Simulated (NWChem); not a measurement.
Molecule: C$_{3}$H$_{6}$Si; SMILES C([SiH3])C#C

```xyz
10

C     -0.4698    -2.3483     0.0000
C      0.1727    -1.3245     0.0000
C      0.9008    -0.0622     0.0000
Si    -0.2822     1.4385     0.0000
H     -1.0204    -3.2608     0.0000
H      1.5551     0.0084     0.8797
H      1.5551     0.0084    -0.8797
H      0.5190     2.6944     0.0000
H     -1.1403     1.4106    -1.2120
H     -1.1403     1.4106     1.2120
```
Atoms are numbered in this order, from 1.

Computed with NWChem. Geometry: optimised at B3LYP/6-31G* (spherical d).

For level Hartree-Fock/def2-TZVP:

```yaml
highest occupied level (eV): -10.12
orbital gap (eV): 13.24
```

Problem. Estimate the same quantities for level PW6B95/def2-TZVP.

Solution. 
| Quantity | Result |
|---|---|
| highest occupied level (eV) | -7.56 |
| orbital gap (eV) | 8.00 |
